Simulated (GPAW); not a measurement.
# Polarising Al2Te2 monolayer with a field along the normal

The dipole of the cell at several fields, atoms fixed. What does the strongest field give, and what length does the slope stand for?

Set-up. GPAW 26.7.0, plane waves (400 eV), PAW setups, PBE, 9×9 mesh, a dipole layer in the vacuum; geometry relaxed without an applied field with GPAW. The cell's area is 14.65 Å², and e/ε0 = 180.95 V Å.

What came out, but for one run:

```tsv
field (V/Å)	dipole (e Å)
−0.2	−0.1195
−0.1	−0.0598
−0.05	−0.0299
0.05	0.0299
0.1	0.0598
0.2	0.1195
0.3	?
```

**Question.** What is the dipole at 0.3 V/Å?

A: A line through the 6 points has the slope α = 0.598 e Å per V/Å and the intercept p₀ = 0.0000 e Å (r.m.s. residual 2.8e−05). At 0.3 V/Å it gives p = 0.0000 + 0.598 × 0.3 = 0.1793 e Å; the run gives 0.1794 e Å, so the response stays linear to 0.1 % of the induced part. Dividing by ε0 and the area: α/(ε0 A) = 0.598 × 180.95 / 14.65 = 7.38 Å, against 5.14 Å between the outer nuclei. For a gapped layer this length is t(1 − 1/ε), so it fixes ε only once a thickness t is chosen.

**Limits.** This is the electronic response alone; ions that move would add to it in polar layers. No run was spin-polarised, so magnetic states weren't tested. Spin-orbit coupling is left out, which matters for the heavier atoms here.

Wall times in the study that this comes from, which may hold more runs than are used here (GPAW, PBE, AlTe, 4 atoms, k-mesh 9×9), all on 1 thread of Intel Xeon 6975P-C (Granite Rapids), shared host:

| run | cutoff | runs | wall time |
| --- | --- | --- | --- |
| relaxation | 600 eV | 1 | 4.7 min |
| whole script | 400 eV | 8 | 12 to 39 s each |

[Logs are printed without paths, hosts, clocks, repeated set-up lines and the standing remarks that a program may print on its own settings, such as how far it seeks lower states.]
